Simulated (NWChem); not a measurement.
```json
[
 {"": "A", "SMILES": "CC(=O)[SiH2]Cl", "formula": "C2H5ClOSi", "geometry optimised at": "B3LYP/6-31G* (spherical d)"},
 {"": "B", "SMILES": "O1[SiH2][Si@@H](F)C1", "formula": "CH5FOSi2", "geometry optimised at": "PBE0/def2-SVP"},
 {"": "C", "SMILES": "[NH2][Mg][NH2]", "formula": "MgN2H4", "geometry optimised at": "PBE0/def2-SVP"},
 {"": "D", "SMILES": "F/C=C\\[SiH3]", "formula": "C2H5FSi", "geometry optimised at": "PBE0/def2-SVP"}
]
```

Task: Rank by dipole moment, lowest first, as NWChem gives it at TPSS/6-31+G*. Flexible species stand in one conformer each, which need not be the lowest.

Result: C (0.00 D), B (0.86 D), A (1.15 D), D (1.55 D)
